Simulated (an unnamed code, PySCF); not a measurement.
The pair A = AsH3 (SMILES [AsH3]) (first 4 atoms), B = C2H6 (SMILES CC); geometry from B3LYP-D3(BJ)/def2-TZVP.
(charge 0, multiplicity 1):
```xyz
12

As    -0.0128    -0.0895    -0.2397
H     -0.5358    -0.0031    -1.6705
H      0.2434     1.4120    -0.1817
H     -1.4126     0.0697     0.3427
C      0.2638     0.6842     3.4048
C     -0.2737    -0.7048     3.7358
H     -0.4590     1.2633     2.8266
H      1.1838     0.6242     2.8200
H      0.4868     1.2507     4.3111
H     -1.1989    -0.6455     4.3123
H      0.4458    -1.2781     4.3237
H     -0.4847    -1.2750     2.8292
```

Frozen-core correlation. Filled d and f shells under p-block atoms count as core. Rows in 6-31G* carry no dispersion term and start afresh at each structure (6-31G* with six Cartesian d functions); the Pople sets are all-electron and without relativity. MP2/6-31G* freezes PySCF's default core, which leaves 3d correlated.

Programs: unnamed code (Gaussian orbitals); PySCF for 6-31G* rows. Values without a source in brackets are computed.

Total energies (hartree), monomers frozen at their geometry in the pair:

```
structure               B3LYP/6-31G*     MP2/6-31G*  MP2/aug-cc-pVDZ
---------------------  -------------  -------------  ---------------
AB                     -2317.2485793  -2315.3891161    -2315.5852066
A in the pair's basis  -2237.4191574  -2235.8939702    -2236.0324405
B in the pair's basis    -79.8306807    -79.4951677      -79.5512190
A                      -2237.4190218  -2235.8934369    -2236.0313771
B                        -79.8303313    -79.4947246      -79.5507371
```

Q: Work out the interaction energy without and with the counterpoise correction, and the superposition error, for each level.

A: 
E(AB) − E(A) − E(B), times 627.509 kcal/mol, with the monomers in their own basis and then in the pair's basis:
- B3LYP/6-31G*: 0.49 uncorrected, 0.79 corrected; the monomers gain 0.30 kcal/mol from borrowed functions
- MP2/6-31G*: -0.60 uncorrected, 0.01 corrected; the monomers gain 0.61 kcal/mol from borrowed functions
- MP2/aug-cc-pVDZ: -1.94 uncorrected, -0.97 corrected; the monomers gain 0.97 kcal/mol from borrowed functions

The unnamed code is a program for electronic structure.
